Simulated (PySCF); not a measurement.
Gas-phase reaction: GeCl₄ + 2 GeI₂ → GeI₄ + 2 GeCl₂

Computed with PySCF (xtb for GFN2) and rigid-rotor harmonic-oscillator thermochemistry at 1 bar. † marks an energy on the PBE0/def2-TZVP geometry and frequencies; other levels use their own. MP2 and CCSD(T) freeze the core. All species are closed-shell singlets. I: scalar-relativistic def2 core potential, no spin-orbit coupling. Ge: all electrons, no relativistic terms. MP2 isn't extrapolated to the basis-set limit. CCSD(T) isn't extrapolated to the basis-set limit.

```
level              ΔH°(298 K), kJ
-----------------  --------------
BLYP/def2-TZVP†                -5
CCSD(T)/def2-SVP†              17
GFN2-xTB                        …
HF/def2-TZVP†                   …
M06-2X/def2-TZVP†               …
MP2/def2-SVP†                  13
MP2/def2-TZVPP†               -15
PBE/def2-TZVP†                 -3
PBE0/def2-QZVP†                -3
r2SCAN/def2-TZVP†               …
LDA/def2-TZVP†                 -2
```

Task: Fill in the missing entries.

Result: 
- GFN2-xTB, ΔH°(298 K), kJ: -21
- HF/def2-TZVP†, ΔH°(298 K), kJ: 6
- M06-2X/def2-TZVP†, ΔH°(298 K), kJ: 1
- r2SCAN/def2-TZVP†, ΔH°(298 K), kJ: 1
